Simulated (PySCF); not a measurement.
Bonds broken one at a time in the series Al I-H. Gas-phase values, no solvent. Strings in code marks are SMILES.

The dipole moment from two functionals at the same geometries (PBE0-D3(BJ)/def2-TZVP), both in PySCF: PBE-D3(BJ)/def2-TZVP and PBE0-D3(BJ)/def2-TZVP. 

```tsv
species	PBE-D3(BJ)/def2-TZVP (D)
whole molecule (`[I][Al]([I])[I]`)	0.00
radical fragment (`[I][Al][I]`)	0.89
whole molecule (`[I][AlH][I]`)	0.44
whole molecule (`[AlH2][I]`)	0.84
radical fragment (`[AlH2]`)	0.39
whole molecule (`[AlH3]`)	0.00
```

Q: What does PBE0-D3(BJ)/def2-TZVP give for each?

A: 
- whole molecule (`[I][Al]([I])[I]`): 0.00
- radical fragment (`[I][Al][I]`): 1.05
- whole molecule (`[I][AlH][I]`): 0.55
- whole molecule (`[AlH2][I]`): 0.98
- radical fragment (`[AlH2]`): 0.43
- whole molecule (`[AlH3]`): 0.00
Over these rows, drawn at random from the members with no instability flagged (it was tested for open shells, ions and some series alone), PBE minus PBE0-D3(BJ): mean -0.08 D, from -0.16 D to 0.00 D.
